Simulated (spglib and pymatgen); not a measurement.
Simulated powder pattern, Cu Kα, λ = 1.54184 Å (kinematic, ideal powder, no thermal factors, no anomalous dispersion; the 14 strongest lines at most, above 1 %, up to 2θ = 90°):

```
2θ (°)  I/Imax (%)
------  ----------
25.49           19
26.27           96
26.86          100
31.81           31
36.01           13
40.88           14
41.29           41
47.10           20
50.31           48
52.36           19
54.06           19
56.37           17
57.93           21
58.56           27
```

Pick the candidate that matches the pattern.
A. ZnS, P3m1 (No. 156), a = b = 3.8077 Å, c = 43.5985 Å, α = β = 90.00°, γ = 120.00°
B. ZnS, P3m1 (No. 156), a = b = 3.8095 Å, c = 43.6273 Å, α = β = 90.00°, γ = 120.00°
C. ZnP2, P4₁2₁2 (No. 92), a = b = 5.0344 Å, c = 18.3677 Å, α = β = γ = 90.00°
D. ZnP2, P4₃2₁2 (No. 96), a = b = 5.0527 Å, c = 18.4153 Å, α = β = γ = 90.00°

C, ZnP2, P4₁2₁2 (No. 92), a = b = 5.0344 Å, c = 18.3677 Å, α = β = γ = 90.00°

Other candidates: ZnS, DFT-relaxed, Materials Project mp-557054; ZnP2, DFT-relaxed, Materials Project mp-11025; ZnS, DFT-relaxed, Materials Project mp-556161.

Coordinates from mp-2782 of the Materials Project (computed, not measured). (spglib and pymatgen; tolerance 0.01 Å.)
